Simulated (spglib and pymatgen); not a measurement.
Total pair distribution g(r) of the ideal crystal, all pairs weighted alike, broadened by a Gaussian of σ = 0.08 Å:

| r (Å) | g(r) |
|---|---|
| 2.1 | 0.00 |
| 2.2 | 0.12 |
| 2.3 | 1.40 |
| 2.4 | 4.32 |
| 2.5 | 4.35 |
| 2.6 | 2.08 |
| 2.7 | 1.11 |
| 2.8 | 1.38 |
| 2.9 | 1.20 |
| 3.0 | 1.10 |
| 3.1 | 0.96 |
| 3.2 | 0.73 |
| 3.3 | 0.37 |
| 3.4 | 0.06 |
| 3.5 | 0.00 |
| 3.6 | 0.03 |
| 3.7 | 0.11 |
| 3.8 | 0.13 |
| 3.9 | 0.55 |
| 4.0 | 1.66 |
| 4.1 | 2.51 |
| 4.2 | 1.92 |
| 4.3 | 0.85 |
| 4.4 | 0.92 |
| 4.5 | 0.79 |
| 4.6 | 1.01 |
| 4.7 | 1.45 |
| 4.8 | 1.71 |
| 4.9 | 1.55 |
| 5.0 | 1.04 |
| 5.1 | 0.79 |
| 5.2 | 0.84 |
| 5.3 | 0.66 |
| 5.4 | 0.91 |
| 5.5 | 1.10 |
| 5.6 | 0.70 |
| 5.7 | 0.31 |
| 5.8 | 0.35 |
| 5.9 | 0.49 |
| 6.0 | 0.87 |

Problem. To which candidate does the pair distribution belong?
A. LuSi3Ni5, Pnma (No. 62), a = 18.4907 Å, b = 3.7290 Å, c = 6.6590 Å, α = β = γ = 90.00°
B. Lu4NiB13, P4/mnc (No. 128), a = b = 7.2200 Å, c = 6.7541 Å, α = β = γ = 90.00°
C. Lu2Ga3Ni14, P6₃/mmc (No. 194), a = b = 8.2994 Å, c = 8.1146 Å, α = β = 90.00°, γ = 120.00°
D. Tm2Ga3Ni, Cm (No. 8), a = 10.1139 Å, b = 4.3227 Å, c = 6.9987 Å, α = γ = 90.00°, β = 132.52°

Solution. C, Lu2Ga3Ni14, P6₃/mmc (No. 194), a = b = 8.2994 Å, c = 8.1146 Å, α = β = 90.00°, γ = 120.00°

Other candidates: LuSi3Ni5, DFT-relaxed, Materials Project mp-1210991; Lu4NiB13, DFT-relaxed, Materials Project mp-1200891; Tm2Ga3Ni, DFT-relaxed, Materials Project mp-1216720.

The structure is the DFT-relaxed one (GGA, GGA+U or r2SCAN) of Materials Project entry mp-1200461. By spglib and pymatgen, symprec 0.01 Å.
